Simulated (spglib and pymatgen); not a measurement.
Simulated powder pattern, Cu Kα, λ = 1.54184 Å (kinematic, ideal powder, no thermal factors, no anomalous dispersion; the 14 strongest lines at most, above 1 %, up to 2θ = 90°):

```
2θ (°)  I/Imax (%)
------  ----------
30.85           14
31.81           66
34.81           20
35.54           17
36.38           37
45.66           61
47.19           42
47.86          100
50.44           28
55.48           27
55.80           15
57.26           27
77.27           17
79.77           13
```

Q: To which candidate does the pattern belong?
A) BP, F-43m (No. 216), a = b = c = 4.5321 Å, α = β = γ = 90.00°
B) MoP, P-6m2 (No. 187), a = b = 3.2348 Å, c = 3.1823 Å, α = β = 90.00°, γ = 120.00°
C) AlP, F-43m (No. 216), a = b = c = 5.4730 Å, α = β = γ = 90.00°
D) MnP, Pnma (No. 62), a = 5.1550 Å, b = 3.2177 Å, c = 5.7961 Å, α = β = γ = 90.00°

A: D, MnP, Pnma (No. 62), a = 5.1550 Å, b = 3.2177 Å, c = 5.7961 Å, α = β = γ = 90.00°

Other candidates: AlP, DFT-relaxed, Materials Project mp-1550; BP, DFT-relaxed, Materials Project mp-1479; MoP, DFT-relaxed, Materials Project mp-219.

Structure: Materials Project mp-2662, relaxed with DFT. (spglib and pymatgen; tolerance 0.01 Å.)
